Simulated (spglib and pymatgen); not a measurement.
Space group I4/mmm (No. 139); a = b = 4.261 Å, c = 9.969 Å, α = β = γ = 90.00°

```tsv
atom	site	symmetry	x	y	z
Ca	2a	4/mmm	0.0000	0.0000	0.0000
Ge	4e	4mm	0.0000	0.0000	0.3663
Ru	4d	-4m2	0.0000	0.5000	0.2500
```

### Question
List the spots of the zero-order Laue zone for the beam along [101].

### Answer
one of each Friedel pair, out to 0.94 1/Å (kinematic intensities, thin crystal, no double diffraction; above 0.5 % of the strongest):

```csv
hkl,g (1/Å),d (Å),I (%)
1 0 -1,0.255,3.918,0.9
020,0.469,2.131,100
2 0 -2,0.510,1.959,13
1 2 -1,0.534,1.872,0.6
1 -2 -1,0.534,1.872,0.6
2 2 -2,0.693,1.442,7.2
2 -2 -2,0.693,1.442,7.2
3 0 -3,0.766,1.306,6.8
3 2 -3,0.898,1.114,4.7
3 -2 -3,0.898,1.114,4.7
040,0.939,1.065,22
```

Coordinates from mp-19791 of the Materials Project (computed, not measured). Analysis: spglib and pymatgen, 0.01 Å.
